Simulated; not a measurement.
**Se on Ni(100): change of the work function**

Aim: the work function of Ni(100) at several coverages of Se (hollow site), and the dipole that each adsorbate carries.

Calculated with an electronic-structure code; plane-wave DFT, PBE-D3(BJ), built-in PAW.

Most raw output is cut from this account.

### Step 1. The structure

The cell holds 4 atoms: 4 Ni. Its edges and angles: a = 2.489 Å, b = 2.489 Å, c = 23.280 Å, α = 90.0°, β = 90.0°, γ = 90.0°. Vacuum lies along c.

### Step 2. The clean slab

The bare slab comes first, as the zero from which every change is counted. The two lowest layers are held at bulk places and the upper ones relax. The dipole correction removes the false field that a one-sided slab makes across the periodic vacuum, so each face gets a flat vacuum level of its own.

Input file input.yaml:

```yaml
crystal:
  lattice:
    - [2.4890158698, 0.0, 0.0]
    - [0.0, 2.4890158698, 0.0]
    - [0.0, 0.0, 23.28]
  atoms:
    - { symbol: Ni, position: [0.5, 0.5, 0.3865979381], spin: 0.7 }
    - { symbol: Ni, position: [0.0, 0.0, 0.4621993127], spin: 0.7 }
    - { symbol: Ni, position: [0.5, 0.5, 0.5378006873], spin: 0.7 }
    - { symbol: Ni, position: [0.0, 0.0, 0.6134020619], spin: 0.7 }
magnetization:
  spin_polarized: true
kpoints:
  mp_grid: { grid: [12, 12, 1] }
hamiltonian:
  xc: pbe
  dispersion: d3bj
scf:
  occupations: { method: fermi_dirac, width: 0.1 }
  convergence: { dr2_threshold: 1.0e-08 }
efield:
  axis: 3
  dipole_correction: true
  ramp_position: 0.97
  ramp_width: 0.06
relax:
  f_tol: 0.02
  max_steps: 60
  constraints: [{ sites: [0, 1] }]
output:
  write_potential: true
  write_density: true
  volumetric_format: npy
```

Command:

```bash
> dft run input.yaml --threads 4 --pin off --max-ram 12288MiB --backend cpu --events-out ev --progress --plain --runs-dir out
```

Run time: 53 s. Hardware: 4 threads of Arm Neoverse V1, shared host; peak memory 0.59 GiB; 3.4 min of CPU time.

The steps of the relaxation:

```
step  energy less that of the first step (eV)  largest force component (eV/Å)
   1                                   0.0000                          0.3991
   2                                  -0.0101                          0.2520
   3                                  -0.0160                          0.0157
```

Forces are held to the 8 operations that the run works with; a distortion that breaks them can't arise in this run.

The atoms that moved most (Å):

```
atom     dx     dy      dz  length
 Ni4  0.000  0.000  -0.090   0.090
 Ni3  0.000  0.000  -0.012   0.012
```

Final coordinates:

```cif
data_structure
_symmetry_space_group_name_H-M 'P 1'
_symmetry_Int_Tables_number 1
_cell_length_a 2.4890
_cell_length_b 2.4890
_cell_length_c 23.2800
_cell_angle_alpha 90.000
_cell_angle_beta 90.000
_cell_angle_gamma 90.000
_cell_volume 144.22
loop_
_atom_site_label
_atom_site_type_symbol
_atom_site_fract_x
_atom_site_fract_y
_atom_site_fract_z
_atom_site_occupancy
Ni1 Ni 0.50000 0.50000 0.38660 1
Ni2 Ni 0.00000 0.00000 0.46220 1
Ni3 Ni 0.50000 0.50000 0.53728 1
Ni4 Ni 0.00000 0.00000 0.60956 1
```

Numbers from this step:

```yaml
energy_at_zero_smearing: -23358.4386 eV
total_moment: 2.737 μB
site_moments: 0.7598, 0.6900, 0.6932, 0.7537 μB
work_function_upper_face: 4.881 eV
dipole_along_the_normal: 1.93e-6 e·Å
```

Running mean over 1.76 Å of the planar mean; the ramp of the sawtooth is left out. Electron's electrostatic potential energy less the Fermi level against z:

```csv
z (Å),electron's electrostatic potential energy less the Fermi level (eV)
3.0,4.88
3.5,4.88
4.0,4.88
4.5,4.88
5.0,4.88
5.5,4.87
6.0,4.84
6.5,4.74
7.0,4.38
7.5,2.92
8.0,-1.70
8.5,-7.37
9.0,-9.86
9.5,-10.2
10.0,-10.3
10.5,-10.3
11.0,-10.4
11.5,-10.5
12.0,-10.5
12.5,-10.6
13.0,-11.0
13.5,-11.1
14.0,-10.4
14.5,-8.84
15.0,-4.06
15.5,1.55
16.0,4.07
16.5,4.65
17.0,4.82
17.5,4.86
18.0,4.88
18.5,4.88
19.0,4.88
19.5,4.88
20.0,4.88
```

Site moment by atom:

| atom | site moment (μB) |
| --- | --- |
| Ni1 | 0.760 |
| Ni2 | 0.690 |
| Ni3 | 0.693 |
| Ni4 | 0.754 |

The relaxation took 3 steps and lowered the energy by 0.016 eV; the largest force on the free atoms ends at 0.016 eV/Å.

The work function of the upper face is 4.88 eV.

### Step 3. Adsorbate added, k-mesh 6×6×1, coverage 0.25 ML

System of this step: Se/Ni(100). The cell holds 17 atoms: 16 Ni and 1 Se. Its edges and angles: a = 4.978 Å, b = 4.978 Å, c = 25.052 Å, α = 90.0°, β = 90.0°, γ = 90.0°. Vacuum lies along c.

The clean slab as it ended is repeated in the plane and the adsorbate is set on one face; the cell's size fixes the coverage, and the k-mesh shrinks with it to keep the sampling density about even. Adsorbate and upper layers relax, since the dipole depends on the height.

Input file input.yaml:

```yaml
crystal:
  lattice:
    - [4.9780317396, 0.0, 0.0]
    - [0.0, 4.9780317396, 0.0]
    - [0.0, 0.0, 25.052245407]
  atoms:
    - { symbol: Ni, position: [0.25, 0.25, 0.3592492351], spin: 0.76 }
    - { symbol: Ni, position: [0.0, 0.0, 0.4295024189], spin: 0.69 }
    - { symbol: Ni, position: [0.25, 0.25, 0.499269367], spin: 0.69 }
    - { symbol: Ni, position: [0.0, 0.0, 0.5664346653], spin: 0.75 }
    - { symbol: Ni, position: [0.25, 0.75, 0.3592492351], spin: 0.76 }
    - { symbol: Ni, position: [0.0, 0.5, 0.4295024189], spin: 0.69 }
    - { symbol: Ni, position: [0.25, 0.75, 0.499269367], spin: 0.69 }
    - { symbol: Ni, position: [0.0, 0.5, 0.5664346653], spin: 0.75 }
    - { symbol: Ni, position: [0.75, 0.25, 0.3592492351], spin: 0.76 }
    - { symbol: Ni, position: [0.5, 0.0, 0.4295024189], spin: 0.69 }
    - { symbol: Ni, position: [0.75, 0.25, 0.499269367], spin: 0.69 }
    - { symbol: Ni, position: [0.5, 0.0, 0.5664346653], spin: 0.75 }
    - { symbol: Ni, position: [0.75, 0.75, 0.3592492351], spin: 0.76 }
    - { symbol: Ni, position: [0.5, 0.5, 0.4295024189], spin: 0.69 }
    - { symbol: Ni, position: [0.75, 0.75, 0.499269367], spin: 0.69 }
    - { symbol: Ni, position: [0.5, 0.5, 0.5664346653], spin: 0.75 }
    - { symbol: Se, position: [0.25, 0.25, 0.6407507649] }
magnetization:
  spin_polarized: true
kpoints:
  mp_grid: { grid: [6, 6, 1] }
hamiltonian:
  xc: pbe
  dispersion: d3bj
scf:
  occupations: { method: fermi_dirac, width: 0.1 }
  convergence: { dr2_threshold: 1.0e-08 }
efield:
  axis: 3
  dipole_correction: true
  ramp_position: 0.97
  ramp_width: 0.06
relax:
  f_tol: 0.02
  max_steps: 60
  constraints: [{ sites: [0, 1, 4, 5, 8, 9, 12, 13] }]
output:
  bader: true
  dos: { projected: true, e_range: [-8, 4] }
  write_potential: true
  write_density: true
  volumetric_format: npy
  elf: true
```

It took 11 min on 4 threads; peak memory 3.9 GiB.

Relaxation path:

```
step  energy less that of the first step (eV)  largest force component (eV/Å)
   1                                   0.0000                          2.5812
   2                                  -0.4226                          1.2252
   3                                  -0.5246                          0.2246
   4                                  -0.5331                          0.0478
   5                                  -0.5337                          0.0084
```

Forces are held to the 8 operations that the run works with; a distortion that breaks them can't arise in this run.

The atoms that moved most (Å):

```
atom      dx      dy      dz  length
Se17   0.000   0.000  -0.341   0.341
 Ni4  -0.021  -0.021   0.032   0.043
Ni12   0.021  -0.021   0.032   0.043
 Ni8  -0.021   0.021   0.032   0.043
Ni16   0.021   0.021   0.032   0.043
 Ni3   0.000   0.000  -0.036   0.036
 Ni7   0.000   0.000  -0.006   0.006
Ni11   0.000   0.000  -0.006   0.006
```

The relaxed structure:

```
Ni Se
1.0
     4.97803    0.00000    0.00000
     0.00000    4.97803    0.00000
     0.00000    0.00000   25.05225
Ni Se
16 1
Direct
  0.25000 0.25000 0.35925
  0.00000 0.00000 0.42950
  0.25000 0.25000 0.49782
  0.99588 0.99588 0.56770
  0.25000 0.75000 0.35925
  0.00000 0.50000 0.42950
  0.25000 0.75000 0.49902
  0.99588 0.50412 0.56770
  0.75000 0.25000 0.35925
  0.50000 0.00000 0.42950
  0.75000 0.25000 0.49902
  0.50412 0.99588 0.56770
  0.75000 0.75000 0.35925
  0.50000 0.50000 0.42950
  0.75000 0.75000 0.49909
  0.50412 0.50412 0.56770
  0.25000 0.25000 0.62714
```

This step gave:

```yaml
energy_at_zero_smearing: -98905.9615 eV
total_moment: 9.895 μB
work_function_upper_face: 4.896 eV
dipole_along_the_normal: -3.80e-4 e·Å
```

Running mean over 1.76 Å of the planar mean; the ramp of the sawtooth is left out. Electron's electrostatic potential energy less the Fermi level against z:

```
z (Å)  electron's electrostatic potential energy less the Fermi level (eV)
  3.5                                                                 4.89
  4.0                                                                 4.89
  4.5                                                                 4.89
  5.0                                                                 4.89
  5.5                                                                 4.88
  6.0                                                                 4.85
  6.5                                                                 4.75
  7.0                                                                 4.39
  7.5                                                                 2.96
  8.0                                                                -1.71
  8.5                                                                -7.40
  9.0                                                                -9.85
  9.5                                                                -10.2
 10.0                                                                -10.3
 10.5                                                                -10.4
 11.0                                                                -10.5
 11.5                                                                -10.7
 12.0                                                                -10.6
 12.5                                                                -10.5
 13.0                                                                -10.6
 13.5                                                                -10.7
 14.0                                                                -10.5
 14.5                                                                -9.91
 15.0                                                                -6.21
 15.5                                                                -1.29
 16.0                                                                 1.43
 16.5                                                                 2.81
 17.0                                                                 3.90
 17.5                                                                 4.63
 18.0                                                                 4.84
 18.5                                                                 4.88
 19.0                                                                 4.89
 19.5                                                                 4.90
 20.0                                                                 4.90
 20.5                                                                 4.90
 21.0                                                                 4.90
 21.5                                                                 4.90
```

The density of states has structure finer than the step of the table below, so its rows give means over 0.5 eV, whole bins alone (the curve runs from -8 to 1.98 eV). Peaks (eV: height): total -2.47: 56.7, -2.23: 59.9, -2.17: 62.1, -1.95: 63.9, -1.23: 56.1, -0.90: 63.4, -0.69: 67.6; up -2.35: 38.3, -2.17: 46.3, -1.95: 47.3, -1.65: 33.3, -0.90: 35.0, -0.69: 41.5, -0.60: 39.2; down -2.47: 38.7, -1.59: 37.1, -1.50: 34.8, -0.18: 31.9, -0.03: 31.8, 0.21: 39.2, 0.27: 35.0.

Density of states against energy, zero at the Fermi level; means over each step; values in states/eV a cell:

| energy (eV) | total | up | down |
| --- | --- | --- | --- |
| -7.5 | 1.13 | 0.570 | 0.562 |
| -7.0 | 1.17 | 0.589 | 0.578 |
| -6.5 | 2.57 | 1.31 | 1.27 |
| -6.0 | 2.90 | 1.51 | 1.39 |
| -5.5 | 3.73 | 1.99 | 1.74 |
| -5.0 | 6.46 | 4.08 | 2.38 |
| -4.5 | 13.0 | 7.84 | 5.12 |
| -4.0 | 18.6 | 11.1 | 7.43 |
| -3.5 | 23.7 | 14.5 | 9.26 |
| -3.0 | 27.7 | 14.7 | 13.0 |
| -2.5 | 34.1 | 19.8 | 14.2 |
| -2.0 | 37.1 | 21.5 | 15.6 |
| -1.5 | 44.2 | 22.9 | 21.3 |
| -1.0 | 51.1 | 28.2 | 23.0 |
| -0.5 | 42.8 | 19.5 | 23.4 |
| 0.0 | 30.0 | 4.53 | 25.5 |
| 0.5 | 12.2 | 2.46 | 9.71 |
| 1.0 | 5.98 | 3.00 | 2.98 |
| 1.5 | 6.00 | 2.85 | 3.16 |

Projected DOS per atom over height of the atomic layer and energy from the Fermi level. Layers: Ni4 Ni4 Ni4 Ni4 Se from below.

Ten even steps from '0' (0.03 states/eV) to '9' (3.99 states/eV), each cell a mean:
```
00000
00000
00000
22221
54441
75671
96580
86670
64460
56651
34442
24532
24311
13213
01115
00002
00001
00000
00000
00000
00000
00000
```
Columns: height of the atomic layer (Å) from 9 to 15.7 (not evenly spaced); rows upwards: energy from the Fermi level (eV) from -7.96 to 1.95.

Projected DOS per atom, spin up over height of the atomic layer and energy from the Fermi level. Layers: Ni4 Ni4 Ni4 Ni4 Se from below.

Ten even steps from '0' (0.01 states/eV) to '9' (2.28 states/eV), each cell a mean:
```
00000
00000
00000
00000
00111
55551
96580
75560
73350
67761
44431
23431
25421
13212
01214
00002
00000
00000
00000
00000
00000
00000
```
Columns: height of the atomic layer (Å) from 9 to 15.7 (not evenly spaced); rows upwards: energy from the Fermi level (eV) from -7.96 to 1.95.

Projected DOS per atom, spin down over height of the atomic layer and energy from the Fermi level. Layers: Ni4 Ni4 Ni4 Ni4 Se from below.

Values in states/eV, 22 rows by 5 columns, each cell a mean:
```
0.15 0.20 0.15 0.15 0.17
0.14 0.13 0.14 0.14 0.16
0.20 0.17 0.17 0.19 0.22
0.96 0.89 0.82 0.70 0.40
1.92 1.42 1.43 1.24 0.19
1.80 1.13 1.18 1.54 0.15
1.71 1.17 0.99 1.61 0.12
1.51 1.17 1.28 1.43 0.19
0.86 1.02 1.12 1.17 0.19
0.92 1.00 0.88 0.89 0.34
0.45 0.74 0.81 0.80 0.45
0.55 1.12 1.12 0.56 0.39
0.23 0.49 0.41 0.25 0.28
0.23 0.49 0.50 0.30 0.89
0.12 0.17 0.25 0.29 1.00
0.07 0.12 0.13 0.15 0.41
0.06 0.11 0.11 0.10 0.19
0.06 0.09 0.09 0.08 0.10
0.07 0.09 0.09 0.07 0.09
0.02 0.05 0.06 0.02 0.02
0.01 0.05 0.06 0.02 0.01
0.01 0.05 0.06 0.01 0.01
```
Columns: height of the atomic layer (Å) from 9 to 15.7 (not evenly spaced); rows upwards: energy from the Fermi level (eV) from -7.96 to 1.95.

Site moment by atom:

```
atom  site moment (μB)
 Ni1             0.800
 Ni2             0.695
 Ni3             0.767
 Ni4             0.480
 Ni5             0.742
 Ni6             0.695
 Ni7             0.682
 Ni8             0.480
 Ni9             0.742
Ni10             0.695
Ni11             0.682
Ni12             0.480
Ni13             0.776
Ni14             0.695
Ni15             0.505
Ni16             0.480
Se17             0.029
```

Spin density in the ca plane at fractional y = 0.250, with atoms of Ni and Se within 0.2 Å of it.

Values in e/Å³, 7 rows by 16 columns, each cell a mean:
```
0.0 0.0 0.1 0.0 0.0 0.1 0.0 0.0 0.0 0.0 0.0 0.0 0.0 0.0 0.0 0.0
0.0 0.3 0.9 0.0 0.0 1.0 0.1 0.0 0.0 0.0 0.0 0.0 0.0 0.0 0.0 0.0
0.0 0.1 0.2 0.0 0.0 0.2 0.0 0.0 0.0 0.0 0.0 0.0 0.0 0.0 0.0 0.0
0.0 0.0 0.0 0.0 0.0 0.0 0.0 0.0 0.0 0.0 0.0 0.0 0.0 0.0 0.0 0.0
0.0 0.2 0.4 0.0 0.0 0.6 0.0 0.0 0.0 0.0 0.0 0.0 0.0 0.0 0.0 0.0
0.0 0.3 0.7 0.0 0.0 0.9 0.1 0.0 0.0 0.0 0.0 0.0 0.0 0.0 0.0 0.0
0.0 0.0 0.0 0.0 0.0 0.0 0.0 0.0 0.0 0.0 0.0 0.0 0.0 0.0 0.0 0.0
```
Columns run along c (16.0 Å, from fractional 0.28 to 0.92 of the cell), rows up along a (5.0 Å). Atoms in or near the plane, at fractional coordinates: Ni at (0.36, 0.25), Ni at (0.50, 0.25), Ni at (0.36, 0.75), Ni at (0.50, 0.75), Se at (0.63, 0.25).

Valence density in the ca plane at fractional y = 0.250, with atoms of Ni and Se within 0.2 Å of it. It is the smooth field of the valence electrons, not physical close to the nuclei.

Ten steps, logarithmic in the rise over the least value, from '0' (0 e/Å³) to '9' (44 e/Å³), each cell a mean:
```
00001111111111111111100000000000000000000000
00013552100011454210000000000000000000000000
00025985100013798310000000000000000000000000
00025985100013797310000000000000000000000000
00013552100011454210000000000000000000000000
00001111111111111111100000000000000000000000
00000111111111111111111111000000000000000000
00001331101111232110111232100000000000000000
00014774100012686210012575210000000000000000
00026995100013898310013797310000000000000000
00014774100012676210012575210000000000000000
00001321101111232110111222100000000000000000
00000111111111111111111111000000000000000000
```
Columns run along c (16.0 Å, from fractional 0.28 to 0.92 of the cell), rows up along a (5.0 Å). Atoms in or near the plane, at fractional coordinates: Ni at (0.36, 0.25), Ni at (0.50, 0.25), Ni at (0.36, 0.75), Ni at (0.50, 0.75), Se at (0.63, 0.25).

Electrostatic potential energy in the ca plane at fractional y = 0.250, with atoms of Ni and Se within 0.2 Å of it. With pseudopotentials it is smooth inside the atoms' cores, unlike the true potential.

Ten even steps from '0' (-57 eV) to '9' (7 eV), each cell a mean:
```
99998888999999878999999999999999999999999999
99985226899997423799999999999999999999999999
99972003799995000489999999999999999999999999
99972003799995100489999999999999999999999999
99985236899997423799999999999999999999999999
99998788999999878999999999999999999999999999
99999889999999988999999888999999999999999999
99997557999998656899987666899999999999999999
99973004899996101689986676689999999999999999
99971002799985000489985787689999999999999999
99973004899996101689986676689999999999999999
99997568999998656899987666899999999999999999
99999899999999989999999889999999999999999999
```
Columns run along c (16.0 Å, from fractional 0.28 to 0.92 of the cell; values clipped at the 3rd and 97th percentile), rows up along a (5.0 Å). Atoms in or near the plane, at fractional coordinates: Ni at (0.36, 0.25), Ni at (0.50, 0.25), Ni at (0.36, 0.75), Ni at (0.50, 0.75), Se at (0.63, 0.25).

The relaxation took 5 steps and lowered the energy by 0.53 eV; the largest force on the free atoms ends at 0.0084 eV/Å.

The covered face has 4.90 eV, +0.01 eV against the clean one; the bare back face has moved by +0.01 eV, a measure of how thin the slab is.

(Continued in part 2 of 3.)

[Logs are printed without paths, hosts, clocks, repeated set-up lines and the standing remarks that a program may print on its own settings, such as how far it seeks lower states.]

[Hosts, paths, dates, database ids (printed as entryN), source tags and the programs' standing remarks are cut or masked in the printed files.]

[Maps of the electrostatic potential energy from the program leave out the sawtooth potential of an applied field or a dipole correction, so their vacuum need not be flat; planar profiles and work functions include it.]

[The density of states shown here was stored with 400 of the rows of the run's finer table, so its peaks can read low, often by over a quarter, or be missed, and its means over a window can be off by a tenth or more.]
